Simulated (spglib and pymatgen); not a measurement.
## LaTiGe: a form to analyse

Space group P4/nmm, origin choice 1 (No. 129); a = b = 4.1590 Å, c = 8.2804 Å, α = β = γ = 90.00°

```tsv
atom	site	symmetry	x	y	z
La	2c	4mm	0.0000	0.5000	0.3499
Ti	2a	-4m2	0.0000	0.0000	0.0000
Ge	2c	4mm	0.5000	0.0000	0.2123
```

**Question.** List the strongest reflections for Cu Kα radiation (λ = 1.54184 Å).

**Answer.** Simulated powder pattern, Cu Kα, λ = 1.54184 Å (kinematic, ideal powder, no thermal factors, no anomalous dispersion; the 30 strongest lines at most, above 1 %, up to 2θ = 90°):

```
2θ (°)  I/Imax (%)    hkl
------  ----------  -----
21.46          8.2  (002)
23.94          8.4  (101)
30.39           50  (110)
30.46          100  (102)
32.30           39  (111)
32.44           13  (003)
37.51           53  (112)
39.17           19  (103)
43.52           47  (200)
49.02          4.0  (202)
49.16           20  (104)
54.05           39  (212)
54.18          8.8  (114)
55.31           11  (203)
59.97           11  (213)
60.14           14  (105)
63.24           15  (220)
67.73           15  (214)
71.77          8.8  (310)
71.81          8.4  (302)
72.81          6.7  (311)
72.89          4.5  (223)
73.04          3.8  (205)
75.91           12  (312)
77.11           14  (215)
84.02          4.2  (304)
84.20          4.2  (206)
87.86           10  (322)
87.97          4.5  (314)
89.25           11  (117)
```

Structure: Materials Project mp-20756, relaxed with DFT. By spglib and pymatgen, symprec 0.01 Å.
